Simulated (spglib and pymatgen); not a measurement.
Total pair distribution g(r) of the ideal crystal, all pairs weighted alike, broadened by a Gaussian of σ = 0.08 Å:

```json
[
 {"r (Å)": "1.3", "g(r)": "0.00"},
 {"r (Å)": "1.4", "g(r)": "0.24"},
 {"r (Å)": "1.5", "g(r)": "2.63"},
 {"r (Å)": "1.6", "g(r)": "6.11"},
 {"r (Å)": "1.7", "g(r)": "3.00"},
 {"r (Å)": "1.8", "g(r)": "0.31"},
 {"r (Å)": "1.9", "g(r)": "0.01"},
 {"r (Å)": "2.0", "g(r)": "0.00"},
 {"r (Å)": "2.1", "g(r)": "0.00"},
 {"r (Å)": "2.2", "g(r)": "0.00"},
 {"r (Å)": "2.3", "g(r)": "0.00"},
 {"r (Å)": "2.4", "g(r)": "0.07"},
 {"r (Å)": "2.5", "g(r)": "0.99"},
 {"r (Å)": "2.6", "g(r)": "3.17"},
 {"r (Å)": "2.7", "g(r)": "2.27"},
 {"r (Å)": "2.8", "g(r)": "0.37"},
 {"r (Å)": "2.9", "g(r)": "0.09"},
 {"r (Å)": "3.0", "g(r)": "0.54"},
 {"r (Å)": "3.1", "g(r)": "0.79"},
 {"r (Å)": "3.2", "g(r)": "0.24"},
 {"r (Å)": "3.3", "g(r)": "0.02"},
 {"r (Å)": "3.4", "g(r)": "0.04"},
 {"r (Å)": "3.5", "g(r)": "0.49"},
 {"r (Å)": "3.6", "g(r)": "1.28"},
 {"r (Å)": "3.7", "g(r)": "1.38"},
 {"r (Å)": "3.8", "g(r)": "2.09"},
 {"r (Å)": "3.9", "g(r)": "1.73"},
 {"r (Å)": "4.0", "g(r)": "0.69"},
 {"r (Å)": "4.1", "g(r)": "0.42"},
 {"r (Å)": "4.2", "g(r)": "0.88"},
 {"r (Å)": "4.3", "g(r)": "0.51"},
 {"r (Å)": "4.4", "g(r)": "0.06"},
 {"r (Å)": "4.5", "g(r)": "0.03"},
 {"r (Å)": "4.6", "g(r)": "0.36"},
 {"r (Å)": "4.7", "g(r)": "1.07"},
 {"r (Å)": "4.8", "g(r)": "1.20"},
 {"r (Å)": "4.9", "g(r)": "2.06"},
 {"r (Å)": "5.0", "g(r)": "3.47"},
 {"r (Å)": "5.1", "g(r)": "2.98"},
 {"r (Å)": "5.2", "g(r)": "0.94"},
 {"r (Å)": "5.3", "g(r)": "0.14"},
 {"r (Å)": "5.4", "g(r)": "0.38"},
 {"r (Å)": "5.5", "g(r)": "1.14"},
 {"r (Å)": "5.6", "g(r)": "1.63"},
 {"r (Å)": "5.7", "g(r)": "1.20"},
 {"r (Å)": "5.8", "g(r)": "1.28"},
 {"r (Å)": "5.9", "g(r)": "1.05"},
 {"r (Å)": "6.0", "g(r)": "0.46"}
]
```

Problem. Pick the candidate that matches the pair distribution.
A) SiO2, P3₁21 (No. 152), a = b = 4.9150 Å, c = 5.4313 Å, α = β = 90.00°, γ = 120.00°
B) SiO2, P6₄22 (No. 181), a = b = 5.0605 Å, c = 5.5414 Å, α = β = 90.00°, γ = 120.00°
C) SiO2, I-42d (No. 122), a = b = 4.9546 Å, c = 7.3113 Å, α = β = γ = 90.00°
D) SiO2, P3₂21 (No. 154), a = b = 4.9166 Å, c = 5.4316 Å, α = β = 90.00°, γ = 120.00°

Solution. C, SiO2, I-42d (No. 122), a = b = 4.9546 Å, c = 7.3113 Å, α = β = γ = 90.00°

Other candidates: SiO2, DFT-relaxed, Materials Project mp-10851; SiO2, DFT-relaxed, Materials Project mp-6930; SiO2, DFT-relaxed, Materials Project mp-7000.

Coordinates from mp-546794 of the Materials Project (computed, not measured). Analysis: spglib and pymatgen, 0.01 Å.
